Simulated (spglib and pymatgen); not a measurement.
ZrNiAs: a form to analyse

Consider the following.

```xyz
12
Lattice="6.5026 0.0000 0.0000 0.0000 3.8775 0.0000 0.0000 0.0000 7.2861" Properties=species:S:1:pos:R:3 pbc="T T T"
Zr     3.1735     0.9694     5.9154
Zr     3.3291     2.9082     1.3707
Zr     0.0778     2.9082     2.2724
Zr     6.4248     0.9694     5.0137
Ni     5.4258     0.9694     0.5443
Ni     1.0768     2.9082     6.7417
Ni     4.3281     2.9082     4.1874
Ni     2.1745     0.9694     3.0987
As     4.6576     0.9694     2.8819
As     1.8450     2.9082     4.4041
As     5.0963     2.9082     6.5250
As     1.4063     0.9694     0.7611
```

### Question
What is the symmetry of this crystal? Give space group, standard cell and sites.

### Answer
Orthorhombic, point group mmm, Pearson symbol oP12; the primitive cell holds 12 atoms. Sites, in one of the equivalent choices of origin:

Space group Pnma (No. 62); a = 6.5026 Å, b = 3.8775 Å, c = 7.2861 Å, α = β = γ = 90.00°

| atom | site | symmetry | x | y | z |
|---|---|---|---|---|---|
| Zr | 4c | .m. | 0.0120 | 0.7500 | 0.3119 |
| Ni | 4c | .m. | 0.3344 | 0.2500 | 0.4253 |
| As | 4c | .m. | 0.2163 | 0.2500 | 0.1045 |

Structure: Materials Project mp-1207428, relaxed with DFT. Analysis: spglib and pymatgen, 0.01 Å.
